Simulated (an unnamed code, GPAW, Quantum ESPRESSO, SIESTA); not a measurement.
# Code comparison for LiCrS₂ (P1, 4 atoms in the cell)

Self-consistent single point.

```xyz
4
Lattice="3.4943 0.0000 0.0000 -1.7471 3.0262 0.0000 0.0000 0.0000 5.9714" Properties=species:S:1:pos:R:3 pbc="T T T"
Li    -0.0221     0.0329     2.9317
Cr    -0.0586    -0.0521    -0.0285
S      1.7816     1.0728     4.6951
S      0.0463     1.9726     1.3588
```
Moments meant for the start (each program seeds them in its own way; μB, in the order of the atoms Li Cr S S): 0.0 3.0 0.0 0.0.

Shared settings, as the unnamed code writes them: kpoints.mp_grid.grid = 3 3 2; scf.occupations.method = fermi_dirac; scf.occupations.width = 0.02 eV. Potentials and cutoffs stand in the table.

| code | model | pressure (GPa) | largest force (eV/Å) | gap on the mesh (eV) | size of the net moment (μB/atom) | cutoff |
|---|---|---|---|---|---|---|
| GPAW | PBEsol, GPAW PAW datasets PBEsol (made by gpaw-setup) | -1.26 | 1.226 | 1.074 | 0.75 | 850 eV |
| SIESTA | GGA PBEsol, numerical atomic orbitals DZP, PseudoDojo PBEsol standard norm-conserving potentials (rewritten from UPF to PSML) | -1.33 | 1.238 | 0.995 | 0.75 | grid 350 Ry |
| unnamed code | PBEsol, default PAW files made with PBE | -1.78 | 1.182 | 1.100 | 0.75 | 420 eV |
| Quantum ESPRESSO | PBEsol, PseudoDojo standard norm-conserving (PBESOL) pseudopotentials | -1.57 | 1.222 | 1.130 | 0.75 | 95 Ry |

Size of the force on each atom (eV/Å): Sizes of forces hide their directions.

```csv
code,Li1,Cr2,S3,S4
GPAW,0.112,1.226,0.926,0.633
SIESTA,0.143,1.238,0.949,0.645
unnamed code,0.109,1.182,0.871,0.664
Quantum ESPRESSO,0.109,1.222,0.901,0.660
```

Gaps are read on the mesh. Another mesh or the band path gives a smaller gap, so these values are not converged in the mesh.

On the unnamed code's run: with one magnetic atom in the cell only a parallel order is possible.

The spread over the programs that give each value: pressure within 0.52 GPa; largest force within 0.056 eV/Å; gap on the mesh within 0.135 eV; size of the net moment within 0.00 μB/atom.

SIESTA uses small atom-centred bases, whose incompleteness enters pressures, forces and empty levels differently from a plane-wave cutoff. The unnamed code's pressure is given at a fixed set of plane waves, as the other plane-wave codes print theirs. In the force vectors, SIESTA (by 0.105) lies more than 0.08 eV/Å from the median of the plane-wave programs.

On the base mesh (6 6 3) the same programs gave: the unnamed code pressure -2.06 GPa; Quantum ESPRESSO pressure -1.84 GPa, gap on the mesh 0.776 eV; GPAW pressure -1.54 GPa, gap on the mesh 0.674 eV; SIESTA pressure -1.63 GPa, gap on the mesh 0.747 eV.

The starting cell comes from a database of computed structures (which also holds hypothetical and non-ambient phases and stackings), without a prior relaxation at this level. Its atoms were displaced at random from the sites of space group no. 164.

Left out of this page: CP2K (on another mesh).

Keys are those of the unnamed code.
